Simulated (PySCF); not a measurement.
Gas-phase reaction: 3 SiOF2 + 6 F ⇌ 3 SiF4 + O3

Computed with PySCF and rigid-rotor harmonic-oscillator thermochemistry at 1 bar. † marks an energy on the PBE0/def2-TZVP geometry and frequencies; other levels use their own. CCSD(T) freezes the core. Open shells (unrestricted): F (multiplicity 2); the rest are closed-shell singlets. Spin-orbit splitting is ignored; it lowers the true energy and changes the entropy of F. SiOF2: computed as isolated molecules; such fragments, hydroxides, amides, oligomers or adducts are transient or little studied in the gas. CCSD(T) isn't extrapolated to the basis-set limit. Strong static correlation: O3. Warning, large T1 diagnostic: O3 (CCSD(T)/def2-TZVPP†).

ωB97X-V/def2-TZVP† gives ΔH°(298 K) = -2408 kJ.

**Question.** What do PBE/def2-SVP, r2SCAN/def2-TZVP†, CCSD(T)/def2-TZVPP† give?

**Answer.** PBE/def2-SVP: -2526 kJ; r2SCAN/def2-TZVP†: -2441 kJ; CCSD(T)/def2-TZVPP†: -2379 kJ. For scale, ΔH°(298 K) is -2408 kJ at this level, -2394 kJ at ωB97M-V/def2-TZVP†, and runs from -2960 to -1582 kJ over the 20 levels computed.
